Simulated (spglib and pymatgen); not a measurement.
Rb2NaNdCl6: one structure

Rb2NaNdCl6: cubic, a = 10.9856 Å, b = 10.9856 Å, c = 10.9856 Å, α = 90.00°, β = 90.00°, γ = 90.00°.

Question: Give the spacings of the planes (-2 3 1) and (112) and the angle between them.

Answer: d(-2 3 1) = 2.936 Å, d(112) = 4.485 Å, angle between normals 70.9°; both lie in the zone [1 1 -1].

Question: Compute d for (102) and (230) and their interplanar angle.

Answer: d(102) = 4.913 Å, d(230) = 3.047 Å, angle between normals 75.6°; both lie in the zone [-6 4 3].

Question: Give the spacings of the planes (-1 0 1) and (0 -1 3) and the angle between them.

Answer: d(-1 0 1) = 7.768 Å, d(0 -1 3) = 3.474 Å, angle between normals 47.9°; both lie in the zone [131].

Structure: Materials Project mp-1110702, relaxed with DFT. Analysis: spglib and pymatgen, 0.01 Å.
